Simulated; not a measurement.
# A thicker film of SrZrO3 (001), ZrO2 faces from four thinner ones

In a field along its normal an insulating film takes a dipole p. Written as a length, p/(ε₀AE), it should grow by 1 − 1/ε for each ångström added.

How it was computed: unnamed code, plane waves with PAW datasets (the program's set soft_2), PBEsol; perovskite films relaxed at a bulk in-plane lattice constant near the measured one, then held in weak fields of both signs with a dipole correction (A is the cell's area, E the outer field).

| run | distance between the outer atoms (Å) | p/(ε₀AE) (Å) |
| --- | --- | --- |
| 2 units | 8.062 | 8.707 |
| 3 units | 12.204 | 11.961 |
| 4 units | 16.347 | 15.210 |
| 5 units | 20.490 | 18.456 |
| 6 units | 24.634 | ? |

Q: Estimate the withheld value from the rows shown.

A least-squares line through the 4 rows shown has slope 0.7844 and intercept 2.3856; no row lies more than 0.003 Å off it. That slope means ε = 1/(1 − 0.7844) = 4.64. At 24.634 it gives 0.7844 × 24.634 + 2.3856 = 21.709 Å, beyond the rows fitted. Rounding and scatter of the rows alone allow about ±0.004 Å there.

The run itself gives 21.702 Å: a miss of −0.007 Å, or 0.0 % of the value. The length is met to within 1 %, though ε is more sensitive than the length: the two thickest films give ε = 4.61.

Caveats: This is the electronic response alone. A unit is one step of the cut along the normal (a plane, a pair of planes or a cell), and the layers relax along it, away from their bulk spacing where the functional's lattice constant differs from the one held.

Wall times in the study that this comes from, which may hold more runs than are used here (PBEsol, k-mesh 6×6×1, cutoff 420 eV), all on 4 threads of Arm Neoverse V1, shared host:

| run | formula | atoms | runs | wall time |
| --- | --- | --- | --- | --- |
| relaxation of atoms | Sr2Zr3O8 | 13 | 3 | 44 to 45 s each |
| SCF | Sr2Zr3O8 | 13 | 3 | 11 to 14 s each |
| relaxation of atoms | Sr3Zr4O11 | 18 | 1 | 80 s |
| SCF | Sr3Zr4O11 | 18 | 3 | 20 to 25 s each |
| relaxation of atoms | Sr4Zr5O14 | 23 | 3 | 2.2 to 2.3 min each |
| SCF | Sr4Zr5O14 | 23 | 3 | 36 to 44 s each |
| relaxation of atoms | Sr5Zr6O17 | 28 | 3 | 3.3 to 4.1 min each |
| SCF | Sr5Zr6O17 | 28 | 3 | 52 to 63 s each |
| relaxation of atoms | Sr6Zr7O20 | 33 | 1 | 5 min |
| SCF and DOS | Sr6Zr7O20 | 33 | 1 | 70 s |
| SCF | Sr6Zr7O20 | 33 | 2 | 80 to 81 s each |
